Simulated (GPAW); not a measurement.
```yaml
crystal:
  lattice:
    - [-1.73665, 1.73665, 4.30074]
    - [1.73665, -1.73665, 4.30074]
    - [1.73665, 1.73665, -4.30074]
  atoms:
    - { symbol: Sc, position: [0.00283, 0.00434, 0.00551] }
    - { symbol: Au, position: [0.65758, 0.66121, 0.99910] }
    - { symbol: Au, position: [0.33959, 0.33445, 0.99540] }
```

Method of the run: LDA (Perdew-Wang 92), GPAW PAW datasets LDA (gpaw-data 1.0.1) (plane waves; GPAW).

The set-up and first iterations of a GPAW log for ScAu₂ (P1, 3 atoms in the cell):

```
Input parameters:
  convergence: {forces: 0.001}
  kpts: {gamma: True,
         size: (6, 6, 7)}
  maxiter: 150
  mode: {ecut: 850,
         name: pw}
  nbands: -7
  occupations: {name: fermi-dirac,
                width: 0.1}
  symmetry: {symmorphic: False,
             tolerance: 0.0005}

species:
  Sc:
    name: Scandium
    Z: 21.0
    valence: 11
    core: 10
    charge: 0.0
    file: Sc.LDA.gz

    # Using partial waves for Sc as LCAO basis

  Au:
    name: Gold
    Z: 79.0
    valence: 11
    core: 68
    charge: 0.0
    file: Au.LDA.gz

    # Using partial waves for Au as LCAO basis

Reference energy: -1053368.774083  # eV

Spin-paired calculation

Convergence criteria:
 Maximum [total energy] change in last 3 cyles: 0.0005 eV / valence electron
 Maximum integral of absolute [dens]ity change: 0.0001 electrons / valence electron
 Maximum integral of absolute [eigenst]ate change: 4e-08 eV^2 / valence electron
   [... lines left out ...]
  Pulay-stress correction: 0.000000 eV/Ang^3 (de/decut=0.000000)

Occupation numbers: Fermi-Dirac:
  width: 0.1000  # eV

Eigensolver

Densities:
  Coarse grid: 35*35*35 grid
  Fine grid: 70*70*70 grid
  Total Charge: 0.000000

Density mixing:
  Method: separate
  Backend: pulay
  Linear mixing parameter: 0.05
  old densities: 5
  Damping of long wavelength oscillations: 50

Hamiltonian:
  XC and Coulomb potentials evaluated on a 70*70*70 grid
  External potential:
    NoExternalPotential

Number of atoms: 3
Number of atomic orbitals: 31
Number of bands in calculation: 23
Number of valence electrons: 33
Bands to converge: occupied

Density initialized from atomic densities
  23 bands from LCAO basis set

Atomic positions and initial magnetic moments

Positions:
   0 Sc     0.012184    0.006936    0.007131    ( 0.0000,  0.0000,  0.0000)
   1 Au     0.004741   -0.007877    5.675663    ( 0.0000,  0.0000,  0.0000)
   2 Au    -0.016924    0.000940    2.918672    ( 0.0000,  0.0000,  0.0000)

Unit cell:
           periodic     x           y           z      points  spacing
  1. axis:    yes   -1.736653    1.736653    4.300735    35     0.0920
  2. axis:    yes    1.736653   -1.736653    4.300735    35     0.0920
  3. axis:    yes    1.736653    1.736653   -4.300735    35     0.0702

  Lengths:   4.952600   4.952600   4.952600
  Angles:  138.945259 138.945259  59.458331

Effective grid spacing dv^(1/3) = 0.1066
     iter     time        total  log10-change:
                         energy   eigst   dens  force
iter:   1 --:--:--   -19.054965
iter:   2 --:--:--   -18.397120   -0.49  -1.22
iter:   3 --:--:--   -16.981106   -0.61  -1.26
iter:   4 --:--:--   -16.895758   -1.50  -1.58
iter:   5 --:--:--   -16.721559   -1.46  -1.66
iter:   6 --:--:--   -16.724562   -2.04  -2.11
iter:   7 --:--:--   -16.708757c  -2.55  -2.29
iter:   8 --:--:--   -16.704983   -3.23  -2.63
iter:   9 --:--:--   -16.705172c  -3.50  -2.83
iter:  10 --:--:--   -16.704394c  -3.49  -2.80
iter:  11 --:--:--   -16.704437c  -4.13  -3.22
iter:  12 --:--:--   -16.704433c  -4.84  -3.37
iter:  13 --:--:--   -16.704437c  -5.35  -3.45
```

Q: How does the run end?

A: The run converged in 26 iterations. Convergence of the loop says nothing yet on basis, mesh or lower states. It ends on: free energy E − TS (from the program's reference atoms) -16.7182 eV; Fermi level (on the code's own zero) 9.51 eV; pressure 1.73 GPa; largest force (vector length) 0.490 eV/Å. The log goes on:

```
   [... 2 lines left out ...]
iter:  16 --:--:--   -16.704337c  -4.97  -3.54
iter:  17 --:--:--   -16.704311c  -5.62  -3.63
iter:  18 --:--:--   -16.704310c  -6.32  -3.90
iter:  19 --:--:--   -16.704312c  -6.17  -3.99
iter:  20 --:--:--   -16.704311c  -7.23  -4.13c
iter:  21 --:--:--   -16.704309c  -6.14  -4.16c
iter:  22 --:--:--   -16.704311c  -6.99  -4.30c
iter:  23 --:--:--   -16.704311c  -7.46c -4.45c
iter:  24 --:--:--   -16.704312c  -6.83  -4.48c
iter:  25 --:--:--   -16.704312c  -7.74c -4.66c -2.53
iter:  26 --:--:--   -16.704313c  -7.54c -4.70c -3.81c
Converged after 26 iterations.

Dipole moment: (-0.024503, 0.075504, -0.640651) |e|*Ang

Energy contributions relative to reference atoms: (reference = -1053368.774083)

Kinetic:        -20.721397
Potential:      +16.529174
External:        +0.000000
XC:             -13.086360
Entropy (-ST):   -0.027756
Local:           +0.588149
SIC:             +0.000000
--------------------------
Free energy:    -16.718191
Extrapolated:   -16.704313

Showing only first 2 kpts
 Kpt  Band  Eigenvalues  Occupancy
  0    14      6.15781    2.00000
  0    15      8.55214    1.99986
  0    16     10.77017    0.00001
  0    17     10.86012    0.00000

  1    14      6.16183    2.00000
  1    15      8.95439    1.99238
  1    16     10.51526    0.00009
  1    17     10.63562    0.00003

Fermi level: 9.51099

No gap
No difference between direct/indirect transitions
Energy (eV): -16.704313

Forces in eV/Ang:
  0 Sc   -0.12081   -0.06930   -0.07989
  1 Au   -0.01651    0.06717    0.48525
  2 Au    0.13732    0.00213   -0.40534

Stress tensor:
    -0.007894     0.000169    -0.000324
     0.000169    -0.008062    -0.000267
    -0.000324    -0.000267    -0.016351
Stress (GPa, Voigt): [-1.2648 -1.2917 -2.6197 -0.0428 -0.0519  0.0271]
```

For comparison: a first run was changed to give this one (lattice scaled by 0.98), and from it to this one the free energy goes down by 17.7 meV/atom, the pressure goes from -6.72 to 1.73 GPa and the largest force goes from 0.321 to 0.490 eV/Å.

The starting cell comes from a database of computed structures (which also holds hypothetical and non-ambient phases and stackings), without a prior relaxation at this level. Its atoms were displaced at random from the sites of space group no. 139. For this run, on top of that: lattice scaled by 0.98. Spin-orbit coupling is off.

The run was DFT LDA (Perdew-Wang 92), plane waves, GPAW PAW datasets LDA (gpaw-data 1.0.1). Main settings of its input:

| key | value |
|---|---|
| mode | pw |
| ecut | 850 eV |
| xc | LDA |
| kpts | 6 6 7 |
| mesh shift (steps) | 0 0 0 |
| occupations.name | fermi-dirac |
| occupations.width | 0.1 eV |
| nbands | -7 |
| convergence.forces | 0.001 eV/Å |
| symmetry.symmorphic | false |
| symmetry.tolerance | 0.0005 |
| maxiter | 150 |
